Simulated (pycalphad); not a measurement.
Source of the numbers: pycalphad with the COST 507 light-alloy database (1999); pressure 1 atm. These are 1990s assessments: newer ones move some temperatures and phases. Amounts are mole fractions of atoms.

Question: Give the equilibrium state of Mg-3.17Zn-10.79Cu (wt.%) at 277 °C.

Answer: HCP_A3, fraction 0.864, with 0.58 Zn, 0.01 Cu wt.%; CUMG2, fraction 0.104, with no Zn, 56.7 Cu wt.%; LAVES_C15, fraction 0.033, with 43.5 Zn, 40.6 Cu wt.%.

Question: Give the equilibrium state of Mg-3.17Zn-10.79Cu (wt.%) at 477 °C.

Answer: HCP_A3, fraction 0.689, with 0.58 Zn, 0.10 Cu wt.%; LIQUID, fraction 0.311, with 7.6 Zn, 29.2 Cu wt.%.

Database names, with the compositions (at.%) that they take in these runs: CUMG2: Mg 67 Cu 33; LAVES_C15: Zn 32-36 Mg 33 Cu 30-34. HCP_A3 is hcp. An entry "none" or "no" means that the model of the phase leaves that element out.
